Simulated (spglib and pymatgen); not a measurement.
Simulated powder pattern, Fe Kα, λ = 1.93735 Å (kinematic, ideal powder, no thermal factors, no anomalous dispersion; the 14 strongest lines at most, above 1 %, up to 2θ = 90°):

| 2θ (°) | I/Imax (%) |
|---|---|
| 33.08 | 24 |
| 43.83 | 100 |
| 49.42 | 13 |
| 50.93 | 5.1 |
| 57.12 | 88 |
| 62.09 | 17 |
| 69.42 | 12 |
| 73.70 | 46 |
| 75.21 | 19 |
| 82.68 | 1.9 |
| 84.36 | 11 |

**Question.** Which structure gives this pattern?
A) AlHO2, Pmn2₁ (No. 31), a = 2.8615 Å, b = 4.2635 Å, c = 4.7700 Å, α = β = γ = 90.00°
B) FeBO3, R-3c, hexagonal axes (No. 167), a = b = 4.6447 Å, c = 14.4813 Å, α = β = 90.00°, γ = 120.00°
C) AlBO3, R-3c, hexagonal axes (No. 167), a = b = 4.5055 Å, c = 13.9029 Å, α = β = 90.00°, γ = 120.00°
D) AlPO4, P6₃mc (No. 186), a = b = 5.2860 Å, c = 8.6294 Å, α = β = 90.00°, γ = 120.00°

**Answer.** C, AlBO3, R-3c, hexagonal axes (No. 167), a = b = 4.5055 Å, c = 13.9029 Å, α = β = 90.00°, γ = 120.00°

Other candidates: AlPO4, DFT-relaxed, Materials Project mp-545974; AlHO2, DFT-relaxed, Materials Project mp-23807; FeBO3, DFT-relaxed, Materials Project mp-19097.

Structure: Materials Project mp-8110, relaxed with DFT. Worked out with spglib and pymatgen to 0.01 Å.
